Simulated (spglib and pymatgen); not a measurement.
Nd$_{2}$MoC$_{2}$ in P4₂/mnm

Space group P4₂/mnm (No. 136); a = 5.8284 Å, b = 5.8284 Å, c = 10.3678 Å, α = 90.00°, β = 90.00°, γ = 90.00°

```csv
atom,site,symmetry,x,y,z
Nd,8j,..m,0.3027,0.3027,0.3444
Mo,4f,m.2m,0.3244,0.3244,0.0000
C,4c,2/m..,0.0000,0.5000,0.0000
C,4e,2.mm,0.0000,0.0000,0.3569
```

Task: Expand the sites to the full conventional cell.

Result: 20 atoms, in fractional coordinates:

```csv
atom,x,y,z
Nd,0.1973,0.8027,0.1556
Nd,0.1973,0.8027,0.8444
Nd,0.3027,0.3027,0.3444
Nd,0.3027,0.3027,0.6556
Nd,0.6973,0.6973,0.3444
Nd,0.6973,0.6973,0.6556
Nd,0.8027,0.1973,0.1556
Nd,0.8027,0.1973,0.8444
Mo,0.1756,0.8244,0.5000
Mo,0.3244,0.3244,0.0000
Mo,0.6756,0.6756,0.0000
Mo,0.8244,0.1756,0.5000
C,0.0000,0.5000,0.0000
C,0.0000,0.5000,0.5000
C,0.5000,0.0000,0.0000
C,0.5000,0.0000,0.5000
C,0.0000,0.0000,0.3569
C,0.0000,0.0000,0.6431
C,0.5000,0.5000,0.1431
C,0.5000,0.5000,0.8569
```

Structure: Materials Project mp-603912, relaxed with DFT. By spglib and pymatgen, symprec 0.01 Å.
